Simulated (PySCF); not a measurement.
Gas-phase reaction: 2 B2H6 + 2 BO + 3 N2 ⇌ 6 HBNH + O2

Computed with PySCF (xtb for GFN2) and rigid-rotor harmonic-oscillator thermochemistry at 1 bar. † marks an energy on the PBE0/def2-TZVP geometry and frequencies; other levels use their own. MP2 freezes the core. 6-31G* has spherical d functions here. Open shells (unrestricted): BO (multiplicity 2), O2 (multiplicity 3); the rest are closed-shell singlets. GFN2 has no spin-polarisation term. B3LYP is the form with VWN-RPA correlation. HBNH: computed as isolated molecules; such fragments, hydroxides, amides, oligomers or adducts are transient or little studied in the gas. MP2 isn't extrapolated to the basis-set limit; its ΔH°(298 K) is 232.5 kJ in def2-SVP and 219.6 kJ in def2-TZVPP. The harmonic model lacks anharmonicity and excited electronic states, which grow with temperature; levels with a mode under 35 cm⁻¹ are left out.

| level | ΔE electronic, kJ | ΔH°(298 K), kJ | ΔS°(298 K), J/K | ΔG°(1200 K), kJ |
|---|---|---|---|---|
| B3LYP/6-31G* | 172 | 185 | 18 | 131 |
| BLYP/def2-TZVP† | 81 | 96 | 18 | 42 |
| GFN2-xTB | -340 | -312 | 28 | -375 |
| HF/6-31G* | 335 | 354 | 6 | 319 |
| HF/def2-TZVP† | 271 | 286 | 18 | 232 |
| M06-2X/def2-TZVP† | 165 | 180 | 18 | 126 |
| MP2/def2-SVP† | 218 | 233 | 18 | 179 |
| PBE/def2-SVP | 90 | 109 | 10 | 69 |
| PBE/def2-TZVP† | 118 | 133 | 18 | 79 |
| PBE0/def2-SVP† | 105 | 119 | 18 | 65 |
ΔH° is lowest at GFN2-xTB and highest at HF/6-31G*. No reference value is set beside these.
